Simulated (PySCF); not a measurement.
Gas-phase reaction: 2 H2S → 2 SH + H2

Computed with PySCF and rigid-rotor harmonic-oscillator thermochemistry at 1 bar. 'Table' is the NASA 1993 thermochemical table (part measured, part estimated). † marks an energy on the PBE0/def2-TZVP geometry and frequencies; other levels use their own. CCSD(T) freezes the core. 6-31G* has spherical d functions here. Open shells (unrestricted): SH (multiplicity 2, electronic degeneracy 4); the rest are closed-shell singlets. Spin-orbit splitting is ignored; it lowers the true energy and changes the entropy of SH. B3LYP is the form with VWN-RPA correlation. CCSD(T) isn't extrapolated to the basis-set limit; its ΔH°(298 K) is 300.8 kJ in def2-SVP and 317.3 kJ in def2-TZVPP. The harmonic model lacks anharmonicity and excited electronic states, which grow with temperature; levels with a mode under 35 cm⁻¹ are left out. The table's entry may be an old estimate for SH (not checked at source).

log10 K (1 bar standard state):

```tsv
T (K)	table	B3LYP/6-31G*	CCSD(T)/def2-SVP†	CCSD(T)/def2-TZVPP†
800	-14.7	-12.5	-13.3	-14.4
1000	-10.4	-8.7	-9.3	-10.2
1600	-4.0	-2.9	-3.3	-3.8
1800	-2.8	-1.8	-2.2	-2.6
2500	-0.1	0.6	0.3	0.0
```
Ten kJ in ΔG° is worth 0.65 decades in K at 800 K and 0.21 at 2500 K.
